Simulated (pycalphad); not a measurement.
All values are pycalphad results on the COST 507 light-alloy database (1999) (1 atm), not direct measurements. The data set is of 1999 and partly superseded. Amounts are mole fractions of atoms.

Give the equilibrium state of Al-18.24Zn-2.54Sn (at.%) at 527 °C.

FCC_A1, fraction 0.696, with 10.7 Zn, 0.04 Sn at.%; LIQUID, fraction 0.304, with 35.5 Zn, 8.3 Sn at.%.

Give the equilibrium state of Al-18.24Zn-2.54Sn (at.%) at 77 °C.

FCC_A1, fraction 0.803, with 1.3 Zn, <0.01 Sn at.%; HCP_ZN, fraction 0.172, with 99.93 Zn, <0.01 Sn at.%; BCT_A5, fraction 0.025, with 0.25 Zn, 99.67 Sn at.%.

FCC_A1 is fcc; HCP_ZN is hcp (Zn); BCT_A5 is bct (Sn).
